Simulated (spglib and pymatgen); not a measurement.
Simulated powder pattern, Cu Kα, λ = 1.54184 Å (kinematic, ideal powder, no thermal factors, no anomalous dispersion; the 14 strongest lines at most, above 1 %, up to 2θ = 90°):

| 2θ (°) | I/Imax (%) |
|---|---|
| 15.17 | 39 |
| 15.39 | 35 |
| 15.42 | 47 |
| 21.94 | 43 |
| 21.99 | 57 |
| 22.46 | 100 |
| 25.22 | 62 |
| 26.49 | 36 |
| 28.70 | 41 |
| 28.82 | 42 |
| 28.84 | 48 |
| 29.07 | 53 |
| 32.08 | 42 |
| 45.85 | 33 |

Q: Pick the candidate that matches the pattern.
A) Cs2HgBr4, Pnma (No. 62), a = 10.3899 Å, b = 7.9777 Å, c = 14.0920 Å, α = β = γ = 90.00°
B) Tl4HgBr6, P4/mnc (No. 128), a = b = 8.9820 Å, c = 8.9136 Å, α = β = γ = 90.00°
C) Cs2HgBr4, P2₁/c (No. 14), a = 7.9158 Å, b = 10.3935 Å, c = 16.1732 Å, α = γ = 90.00°, β = 119.15°
D) Cs2Hg3S4, Ibam (No. 72), a = 6.3454 Å, b = 11.7857 Å, c = 14.5744 Å, α = β = γ = 90.00°

A: C, Cs2HgBr4, P2₁/c (No. 14), a = 7.9158 Å, b = 10.3935 Å, c = 16.1732 Å, α = γ = 90.00°, β = 119.15°

Other candidates: Cs2Hg3S4, DFT-relaxed, Materials Project mp-1105419; Tl4HgBr6, DFT-relaxed, Materials Project mp-27293; Cs2HgBr4, DFT-relaxed, Materials Project mp-619546.

Coordinates from mp-1192922 of the Materials Project (computed, not measured). By spglib and pymatgen, symprec 0.01 Å.
